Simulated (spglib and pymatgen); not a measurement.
## BaAlBO₃F₂: one structure

Space group P-62c (No. 190); a = b = 4.881 Å, c = 9.385 Å, α = β = 90.00°, γ = 120.00°

| atom | site | symmetry | x | y | z |
|---|---|---|---|---|---|
| Ba | 2a | 32. | 0.0000 | 0.0000 | 0.0000 |
| Al | 2c | -6.. | 0.3333 | 0.6667 | 0.2500 |
| B | 2d | -6.. | 0.6667 | 0.3333 | 0.2500 |
| O | 6h | m.. | 0.3830 | 0.0550 | 0.2500 |
| F | 4f | 3.. | 0.3333 | 0.6667 | 0.0540 |

Q: List the strongest reflections for Mo Kα radiation (λ = 0.71073 Å).

A: Simulated powder pattern, Mo Kα, λ = 0.71073 Å (kinematic, ideal powder, no thermal factors, no anomalous dispersion; the 30 strongest lines at most, above 1 %, up to 2θ = 45°):

```tsv
2θ (°)	d (Å)	I/Imax (%)	hkl
8.69	4.693	11	(0002)
9.65	4.227	39	(1 0 -1 0)
12.99	3.141	100	(1 0 -1 2)
16.75	2.440	48	(1 1 -2 0)
17.42	2.346	20	(0004)
18.89	2.165	46	(1 1 -2 2)
19.36	2.113	9.3	(2 0 -2 0)
19.95	2.051	19	(1 0 -1 4)
21.25	1.927	24	(2 0 -2 2)
24.26	1.691	24	(1 1 -2 4)
25.71	1.598	8.7	(2 1 -3 0)
26.16	1.570	10	(2 0 -2 4)
27.18	1.512	24	(2 1 -3 2)
28.04	1.467	16	(1 0 -1 6)
29.22	1.409	14	(3 0 -3 0)
30.54	1.349	4.6	(3 0 -3 2)
31.22	1.321	12	(2 1 -3 4)
31.31	1.317	5.0	(1 1 -2 6)
32.84	1.257	8.9	(2 0 -2 6)
33.87	1.220	5.8	(2 2 -4 0)
34.22	1.208	13	(3 0 -3 4)
35.03	1.181	5.8	(2 2 -4 2)
36.41	1.137	11	(3 1 -4 2)
37.08	1.118	12	(2 1 -3 6)
38.33	1.083	5.9	(2 2 -4 4)
39.62	1.049	5.0	(3 1 -4 4)
40.33	1.031	4.5	(4 0 -4 2)
43.95	0.950	5.4	(3 2 -5 2)
44.15	0.946	5.0	(2 1 -3 8)
44.52	0.938	7.1	(3 1 -4 6)
```

Coordinates from mp-558491 of the Materials Project (computed, not measured). Worked out with spglib and pymatgen to 0.01 Å.
